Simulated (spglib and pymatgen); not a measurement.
```cif
data_Ag16Cd4Ge8S28
_chemical_formula_sum 'Cd4 Ag16 Ge8 S28'
_space_group_name_H-M_alt 'Cc'
_space_group_IT_number 9
_space_group_name_Hall 'C -2yc'
_cell_length_a 17.80967
_cell_length_b 6.93322
_cell_length_c 10.65016
_cell_angle_alpha 90.000
_cell_angle_beta 93.221
_cell_angle_gamma 90.000
loop_
_atom_site_label
_atom_site_type_symbol
_atom_site_symmetry_multiplicity
_atom_site_Wyckoff_symbol
_atom_site_fract_x
_atom_site_fract_y
_atom_site_fract_z
_atom_site_occupancy
Cd1 Cd 4 a 0.35040 0.31970 0.28950 1
Ag1 Ag 4 a 0.49530 0.67990 0.49970 1
Ag2 Ag 4 a 0.06350 0.67690 0.38620 1
Ag3 Ag 4 a 0.21100 0.68080 0.09760 1
Ag4 Ag 4 a 0.27620 0.12100 0.94510 1
Ge1 Ge 4 a 0.42760 0.17470 0.66870 1
Ge2 Ge 4 a 0.13780 0.17270 0.24380 1
S1 S 4 a 0.03100 0.16550 0.09590 1
S2 S 4 a 0.16630 0.13360 0.78370 1
S3 S 4 a 0.23130 0.31520 0.14150 1
S4 S 4 a 0.33500 0.19910 0.51670 1
S5 S 4 a 0.38500 0.67820 0.33900 1
S6 S 4 a 0.46070 0.13450 0.20340 1
S7 S 4 a 0.11140 0.33060 0.41610 1
```

Do the factor-group analysis of the Γ-point phonons.

Point group m, 28 atoms in the primitive cell, 84 modes. Γ = 42A' + 42A''. Acoustic: 2A' + A''. IR active: 40A' + 41A''. Raman active: 40A' + 41A''. Silent: none. (Labels as in phonopy's character tables, standard setting.)

The structure is the DFT-relaxed one (GGA, GGA+U or r2SCAN) of Materials Project entry mp-542200. (spglib and pymatgen; tolerance 0.01 Å.)
